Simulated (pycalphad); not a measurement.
CALPHAD calculation (pycalphad, COST 507 light-alloy database (1999)), 1 atm. The database dates from 1999; later assessments differ in places, in temperatures and in the compounds included. Amounts are mole fractions of atoms.

Task: Give the equilibrium state of Zn-31.24Mg (wt.%) at 277 °C.

Result: 
```
T = 550.00 K, P = 101325 Pa, N = 1 mol of atoms
G = -29476 J/mol, H = -1498 J/mol, S = 50.87 J/(mol K)  (SER reference)
chemical potentials (J/mol): Zn -40745, Mg -20256
phase             fraction      x(Zn)      x(Mg)
MGZN                0.8599     0.5200     0.4800
HCP_A3              0.1401     0.0205     0.9795
```

Task: Give the equilibrium state of Zn-31.24Mg (wt.%) at 397 °C.

Result: 
```
T = 670.00 K, P = 101325 Pa, N = 1 mol of atoms
G = -36235 J/mol, H = 5968 J/mol, S = 62.99 J/(mol K)  (SER reference)
chemical potentials (J/mol): Zn -46506, Mg -27830
phase             fraction      x(Zn)      x(Mg)
LIQUID              0.5712     0.3374     0.6626
MG2ZN3              0.4288     0.6000     0.4000
```

Database names, with the compositions (at.%) that they take in these runs: MG2ZN3: Zn 60 Mg 40; MGZN: Zn 52 Mg 48. HCP_A3 is hcp.
